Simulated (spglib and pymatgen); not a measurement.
# LuGa₂Pd: a form to analyse

```cif
data_Ga8Lu4Pd4
_chemical_formula_sum 'Lu4 Ga8 Pd4'
_space_group_name_H-M_alt 'Cmcm'
_space_group_IT_number 63
_space_group_name_Hall '-C 2c 2'
_cell_length_a 4.34539
_cell_length_b 9.94253
_cell_length_c 6.50959
_cell_angle_alpha 90.000
_cell_angle_beta 90.000
_cell_angle_gamma 90.000
loop_
_atom_site_label
_atom_site_type_symbol
_atom_site_symmetry_multiplicity
_atom_site_Wyckoff_symbol
_atom_site_fract_x
_atom_site_fract_y
_atom_site_fract_z
_atom_site_occupancy
Lu1 Lu 4 c 0.00000 0.08677 0.25000 1
Ga1 Ga 8 f 0.00000 0.37293 0.05291 1
Pd1 Pd 4 c 0.00000 0.20154 0.75000 1
```

Which lines does a powder of this crystal give with Cu Kα radiation (λ = 1.54184 Å)?

Simulated powder pattern, Cu Kα, λ = 1.54184 Å (kinematic, ideal powder, no thermal factors, no anomalous dispersion; the 30 strongest lines at most, above 1 %, up to 2θ = 90°):

```json
[
 {"2θ (°)": "22.33", "I/Imax (%)": "15", "hkl": "(110)"},
 {"2θ (°)": "27.40", "I/Imax (%)": "20", "hkl": "(002)"},
 {"2θ (°)": "35.63", "I/Imax (%)": "100", "hkl": "(112)"},
 {"2θ (°)": "36.14", "I/Imax (%)": "15", "hkl": "(040)"},
 {"2θ (°)": "36.80", "I/Imax (%)": "100", "hkl": "(131)"},
 {"2θ (°)": "38.78", "I/Imax (%)": "35", "hkl": "(041)"},
 {"2θ (°)": "41.57", "I/Imax (%)": "44", "hkl": "(200)"},
 {"2θ (°)": "44.22", "I/Imax (%)": "26", "hkl": "(132)"},
 {"2θ (°)": "45.62", "I/Imax (%)": "17", "hkl": "(023)"},
 {"2θ (°)": "47.73", "I/Imax (%)": "5.9", "hkl": "(113)"},
 {"2θ (°)": "50.51", "I/Imax (%)": "7.8", "hkl": "(202)"},
 {"2θ (°)": "54.80", "I/Imax (%)": "11", "hkl": "(133)"},
 {"2θ (°)": "56.23", "I/Imax (%)": "8.5", "hkl": "(240)"},
 {"2θ (°)": "56.28", "I/Imax (%)": "11", "hkl": "(043)"},
 {"2θ (°)": "56.55", "I/Imax (%)": "9.7", "hkl": "(004)"},
 {"2θ (°)": "58.15", "I/Imax (%)": "21", "hkl": "(241)"},
 {"2θ (°)": "58.38", "I/Imax (%)": "6.1", "hkl": "(152)"},
 {"2θ (°)": "61.56", "I/Imax (%)": "7.6", "hkl": "(114)"},
 {"2θ (°)": "63.41", "I/Imax (%)": "13", "hkl": "(223)"},
 {"2θ (°)": "67.42", "I/Imax (%)": "5.5", "hkl": "(153)"},
 {"2θ (°)": "69.64", "I/Imax (%)": "12", "hkl": "(170)"},
 {"2θ (°)": "71.35", "I/Imax (%)": "7.4", "hkl": "(171)"},
 {"2θ (°)": "71.66", "I/Imax (%)": "5.5", "hkl": "(063)"},
 {"2θ (°)": "71.99", "I/Imax (%)": "13", "hkl": "(312)"},
 {"2θ (°)": "72.34", "I/Imax (%)": "10", "hkl": "(243)"},
 {"2θ (°)": "72.58", "I/Imax (%)": "9.1", "hkl": "(204)"},
 {"2θ (°)": "72.71", "I/Imax (%)": "14", "hkl": "(331)"},
 {"2θ (°)": "82.67", "I/Imax (%)": "15", "hkl": "(135)"},
 {"2θ (°)": "83.21", "I/Imax (%)": "5.4", "hkl": "(082)+(064)"},
 {"2θ (°)": "86.39", "I/Imax (%)": "6.7", "hkl": "(263)"}
]
```

Coordinates from mp-1079942 of the Materials Project (computed, not measured). (spglib and pymatgen; tolerance 0.01 Å.)
